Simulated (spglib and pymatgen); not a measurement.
# Gd(Tl3Te2)3 in I4/m

Space group I4/m (No. 87); a = 8.8583 Å, b = 8.8583 Å, c = 13.0651 Å, α = 90.00°, β = 90.00°, γ = 90.00°

```csv
atom,site,symmetry,x,y,z
Gd,2a,4/m..,0.0000,0.0000,0.0000
Tl,2b,4/m..,0.0000,0.0000,0.5000
Tl,16i,1,0.1540,0.3598,0.1594
Te,4e,4..,0.0000,0.0000,0.2359
Te,8h,m..,0.3224,0.1506,0.0000
```

In the conventional cell, repeated periodically, the Te atom at (0.0000, 0.0000, 0.2359) of the first cell is removed; no atom relaxes.

Q: Which space group has the crystal after this change?

A: Tetragonal, point group 4 (order 4, from 8), Pearson symbol tP31. (No energy is implied.) Sites in one of the equivalent settings:

Space group P4 (No. 75); a = b = 8.8583 Å, c = 13.0651 Å, α = β = γ = 90.00°

```
atom  site  symmetry       x       y       z
----  ----  --------  ------  ------  ------
Gd      1a       4..  0.0000  0.0000  0.0000
Tl      1b       4..  0.5000  0.5000  0.0000
Tl      4d         1  0.1540  0.3598  0.1594
Tl      4d         1  0.3460  0.1402  0.3406
Te      1b       4..  0.5000  0.5000  0.2641
Te      4d         1  0.3224  0.1506  0.0000
Gd      1b       4..  0.5000  0.5000  0.5000
Tl      1a       4..  0.0000  0.0000  0.5000
Tl      4d         1  0.3460  0.1402  0.6594
Tl      4d         1  0.1540  0.3598  0.8406
Te      1b       4..  0.5000  0.5000  0.7359
Te      1a       4..  0.0000  0.0000  0.7641
Te      4d         1  0.1776  0.3494  0.5000
```

The structure is the DFT-relaxed one (GGA, GGA+U or r2SCAN) of Materials Project entry mp-1188567. By spglib and pymatgen, symprec 0.01 Å.
